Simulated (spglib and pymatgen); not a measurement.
Space group Pnma (No. 62); a = 6.8698 Å, b = 4.1675 Å, c = 8.4777 Å, α = β = γ = 90.00°

```json
[
 {"atom": "Lu", "site": "4c", "symmetry": ".m.", "x": "0.0381", "y": "0.2500", "z": "0.1743"},
 {"atom": "In", "site": "4c", "symmetry": ".m.", "x": "0.1421", "y": "0.2500", "z": "0.5590"},
 {"atom": "Rh", "site": "4c", "symmetry": ".m.", "x": "0.2425", "y": "0.2500", "z": "0.8667"}
]
```

Question: Expand the sites to the full conventional cell.

Answer: 12 atoms, in fractional coordinates:

```
atom       x       y       z
----  ------  ------  ------
Lu    0.0381  0.2500  0.1743
Lu    0.4619  0.7500  0.6743
Lu    0.5381  0.2500  0.3257
Lu    0.9619  0.7500  0.8257
In    0.1421  0.2500  0.5590
In    0.3579  0.7500  0.0590
In    0.6421  0.2500  0.9410
In    0.8579  0.7500  0.4410
Rh    0.2425  0.2500  0.8667
Rh    0.2575  0.7500  0.3667
Rh    0.7425  0.2500  0.6333
Rh    0.7575  0.7500  0.1333
```

The structure is the DFT-relaxed one (GGA, GGA+U or r2SCAN) of Materials Project entry mp-11101. (spglib and pymatgen; tolerance 0.01 Å.)
